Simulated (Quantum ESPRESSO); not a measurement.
Field gradients of Cs2LiBiBr6 from the PAW reconstruction of the field gradient on a scalar-relativistic PBE ground state (a modified build of Quantum ESPRESSO, JTH datasets). The input of pw.x:

```
&CONTROL
  calculation = 'scf'
  prefix = 'x'
  pseudo_dir = './pseudo'
  outdir = './out'
  tprnfor = .true.
/
&SYSTEM
  ibrav = 0
  nat = 10
  ntyp = 4
  ecutwfc = 40
  ecutrho = 160
  occupations = 'fixed'
  nbnd = 43
/
&ELECTRONS
  conv_thr = 1e-11
/
ATOMIC_SPECIES
Cs 132.905 Cs.GGA_PBE-JTH.UPF
Li 6.940 Li.GGA_PBE-JTH.UPF
Bi 208.980 Bi.GGA_PBE-JTH.UPF
Br 79.904 Br.GGA_PBE-JTH.UPF
CELL_PARAMETERS angstrom
    0.000000000000     5.672835000000     5.672835000000
    5.672835000000     0.000000000000     5.672835000000
    5.672835000000     5.672835000000     0.000000000000
ATOMIC_POSITIONS crystal
Cs     0.750000000000     0.750000000000     0.750000000000
Cs     0.250000000000     0.250000000000     0.250000000000
Li     0.500000000000     0.500000000000     0.500000000000
Bi     0.000000000000     0.000000000000     0.000000000000
Br     0.746350000000     0.253650000000     0.253650000000
Br     0.253650000000     0.746350000000     0.746350000000
Br     0.253650000000     0.746350000000     0.253650000000
Br     0.746350000000     0.253650000000     0.746350000000
Br     0.253650000000     0.253650000000     0.746350000000
Br     0.746350000000     0.746350000000     0.253650000000
K_POINTS automatic
4 4 4 0 0 0
```
The cell comes from the Materials Project (a computed structure). It is Cs2LiBiBr6 in Fm-3m; whether this form has been observed was not checked. Stability against distortions was not tested.

Vzz is the sum of three terms, each taken along its main axis: the smooth valence density, the ions (nucleus and frozen core) with the augmentation charges of all other spheres, and the all-electron minus smooth density in the atom's own sphere. The split hangs on the datasets.  Cores are frozen. Against all-electron runs on small test molecules, this scheme's |Vzz| missed by −5 % on Br.

| site | smooth valence density | ions and other spheres | own sphere | Vzz (a.u.) |
|---|---|---|---|---|
| Br (atoms 5, 6, 7, 8, 9, 10) | -0.028 | 0.092 | ___ | ___ |

**Question.** What belongs in the gaps?

**Answer.** 
- Br (atoms 5, 6, 7, 8, 9, 10), own sphere: 2.440
- Br (atoms 5, 6, 7, 8, 9, 10), Vzz (a.u.): 2.504
